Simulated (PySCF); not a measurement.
Gas-phase reaction: TiCl₃NH₂ + OH ⇌ TiCl₃OH + N + 2 H

Energies from PySCF, thermal terms from the rigid-rotor harmonic-oscillator model, ideal gas at 1 bar. † marks an energy on the PBE0/def2-TZVP geometry and frequencies; other levels use their own. CCSD(T) freezes the core. 6-31G* has spherical d functions here. Open shells (unrestricted): OH (multiplicity 2, electronic degeneracy 4), N (multiplicity 4), H (multiplicity 2); the rest are closed-shell singlets. Spin-orbit splitting is ignored; it lowers the true energy and changes the entropy of OH. B3LYP is the form with VWN-RPA correlation. TiCl₃NH₂, TiCl₃OH: computed as isolated molecules; such fragments, hydroxides, amides, oligomers or adducts are transient or little studied in the gas. CCSD(T) isn't extrapolated to the basis-set limit. The harmonic model lacks anharmonicity and excited electronic states, which grow with temperature; levels with a mode under 35 cm⁻¹ are left out. Soft modes under 120 cm⁻¹ make the harmonic entropy rough for TiCl₃NH₂, TiCl₃OH. Warning, large T1 diagnostic: TiCl₃NH₂, TiCl₃OH (CCSD(T)/def2-SVP†).

ΔH° and ΔS° at 298 K: B3LYP/6-31G* 615 kJ, 192 J/K; CCSD(T)/def2-SVP† 551 kJ, 194 J/K; HF/def2-TZVP† 366 kJ, 194 J/K.

Q: With the heat capacities included, give log10 K (1 bar) at 600, 800, 1000, 1400, 1600 K from B3LYP/6-31G*, CCSD(T)/def2-SVP†, HF/def2-TZVP†.

A: 
```json
[
 {"T (K)": "600", "B3LYP/6-31G*": "-43.2", "CCSD(T)/def2-SVP†": "-37.6", "HF/def2-TZVP†": "-21.5"},
 {"T (K)": "800", "B3LYP/6-31G*": "-29.6", "CCSD(T)/def2-SVP†": "-25.4", "HF/def2-TZVP†": "-13.3"},
 {"T (K)": "1000", "B3LYP/6-31G*": "-21.4", "CCSD(T)/def2-SVP†": "-18.0", "HF/def2-TZVP†": "-8.3"},
 {"T (K)": "1400", "B3LYP/6-31G*": "-12.0", "CCSD(T)/def2-SVP†": "-9.5", "HF/def2-TZVP†": "-2.6"},
 {"T (K)": "1600", "B3LYP/6-31G*": "-9.0", "CCSD(T)/def2-SVP†": "-6.8", "HF/def2-TZVP†": "-0.8"}
]
```
